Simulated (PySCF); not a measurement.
Gas-phase reaction: GeH2Cl2 + Ge3H8 → 2 GeHCl + 2 GeH4

Method: PySCF energies plus ideal-gas RRHO corrections (1 bar). † marks an energy on the PBE0/def2-TZVP geometry and frequencies; other levels use their own. CCSD(T) freezes the core. 6-31G* has spherical d functions here. All species are closed-shell singlets. B3LYP is the form with VWN-RPA correlation. Ge: all electrons, no relativistic terms. GeHCl: computed as isolated molecules; such fragments, hydroxides, amides, oligomers or adducts are transient or little studied in the gas. CCSD(T) isn't extrapolated to the basis-set limit.

| level | ΔH°(298 K), kJ |
|---|---|
| B3LYP/6-31G* | 211 |
| CCSD(T)/def2-SVP† | (withheld) |
| HF/def2-TZVP† | 231 |
| M06-2X/def2-TZVP† | (withheld) |
| PBE/def2-SVP | 257 |
| PBE/def2-TZVP† | 253 |
| PBE0/def2-QZVP† | 280 |
| PBE0/def2-SVP† | 287 |
| PBE0/def2-TZVP | (withheld) |
| r2SCAN/def2-TZVP† | 295 |
| ωB97M-V/def2-TZVP† | (withheld) |

**Question.** Complete the blanks.

**Answer.** 
- CCSD(T)/def2-SVP†, ΔH°(298 K), kJ: 267
- M06-2X/def2-TZVP†, ΔH°(298 K), kJ: 270
- PBE0/def2-TZVP, ΔH°(298 K), kJ: 282
- ωB97M-V/def2-TZVP†, ΔH°(298 K), kJ: 260
